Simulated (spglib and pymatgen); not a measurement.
## Tm(GaFe)₆ in Immm

Space group Immm (No. 71); a = 5.0084 Å, b = 8.4694 Å, c = 8.6580 Å, α = β = γ = 90.00°

| atom | site | symmetry | x | y | z |
|---|---|---|---|---|---|
| Tm | 2a | mmm | 0.0000 | 0.0000 | 0.0000 |
| Ga | 4g | m2m | 0.0000 | 0.3338 | 0.0000 |
| Ga | 4i | mm2 | 0.0000 | 0.0000 | 0.3425 |
| Ga | 4j | mm2 | 0.5000 | 0.0000 | 0.1783 |
| Fe | 4h | m2m | 0.5000 | 0.2451 | 0.0000 |
| Fe | 8k | -1 | 0.2500 | 0.2500 | 0.2500 |

In the conventional cell, repeated periodically, the Ga atom at (0.5000, 0.0000, 0.1783) of the first cell is removed; no atom relaxes.

### Question
Give the symmetry of the changed crystal and its independent sites.

### Answer
Orthorhombic, point group mm2 (order 4, from 8), Pearson symbol oP25. Geometry alone; nothing is said of energy. Sites in one of the equivalent settings:

Space group Pmm2 (No. 25); a = 5.008 Å, b = 8.469 Å, c = 8.658 Å, α = 90.00°, β = 90.00°, γ = 90.00°

```tsv
atom	site	symmetry	x	y	z
Tm	1a	mm2	0.0000	0.0000	0.0000
Ga	2h	m..	0.5000	0.1662	0.5000
Ga	1a	mm2	0.0000	0.0000	0.6575
Ga	1a	mm2	0.0000	0.0000	0.3425
Ga	1c	mm2	0.5000	0.0000	0.8217
Fe	2g	m..	0.0000	0.2549	0.5000
Fe	4i	1	0.2500	0.2500	0.2500
Tm	1d	mm2	0.5000	0.5000	0.5000
Ga	2g	m..	0.0000	0.3338	0.0000
Ga	1d	mm2	0.5000	0.5000	0.1575
Ga	1d	mm2	0.5000	0.5000	0.8425
Ga	1b	mm2	0.0000	0.5000	0.6783
Ga	1b	mm2	0.0000	0.5000	0.3217
Fe	2h	m..	0.5000	0.2451	0.0000
Fe	4i	1	0.7500	0.7500	0.7500
```

Coordinates from mp-1103553 of the Materials Project (computed, not measured). By spglib and pymatgen, symprec 0.01 Å.
